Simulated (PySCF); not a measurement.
Gas-phase reaction: Sb(CH3)3 + 3 NH2 = SbH3 + 3 CH4 + 3 N

Computed with PySCF (xtb for GFN2) and rigid-rotor harmonic-oscillator thermochemistry at 1 bar. † marks an energy on the PBE0/def2-TZVP geometry and frequencies; other levels use their own. MP2 and CCSD(T) freeze the core. Open shells (unrestricted): NH2 (multiplicity 2), N (multiplicity 4); the rest are closed-shell singlets. GFN2 has no spin-polarisation term. B3LYP is the form with VWN-RPA correlation. Sb: scalar-relativistic def2 core potential, no spin-orbit coupling. MP2 isn't extrapolated to the basis-set limit. CCSD(T) isn't extrapolated to the basis-set limit.

```json
[
 {"level": "B3LYP/def2-TZVP†", "ΔH°(298 K), kJ": "?"},
 {"level": "BLYP/def2-TZVP†", "ΔH°(298 K), kJ": "782"},
 {"level": "CCSD(T)/def2-SVP†", "ΔH°(298 K), kJ": "543"},
 {"level": "GFN2-xTB", "ΔH°(298 K), kJ": "1474"},
 {"level": "M06-2X/def2-TZVP†", "ΔH°(298 K), kJ": "742"},
 {"level": "MP2/def2-SVP†", "ΔH°(298 K), kJ": "?"},
 {"level": "MP2/def2-TZVPP†", "ΔH°(298 K), kJ": "723"},
 {"level": "PBE/def2-SVP", "ΔH°(298 K), kJ": "?"},
 {"level": "PBE0/def2-SVP†", "ΔH°(298 K), kJ": "736"},
 {"level": "LDA/def2-TZVP†", "ΔH°(298 K), kJ": "980"},
 {"level": "ωB97M-V/def2-TZVP†", "ΔH°(298 K), kJ": "?"}
]
```

Complete the blanks.


- B3LYP/def2-TZVP†, ΔH°(298 K), kJ: 746
- MP2/def2-SVP†, ΔH°(298 K), kJ: 581
- PBE/def2-SVP, ΔH°(298 K), kJ: 816
- ωB97M-V/def2-TZVP†, ΔH°(298 K), kJ: 753
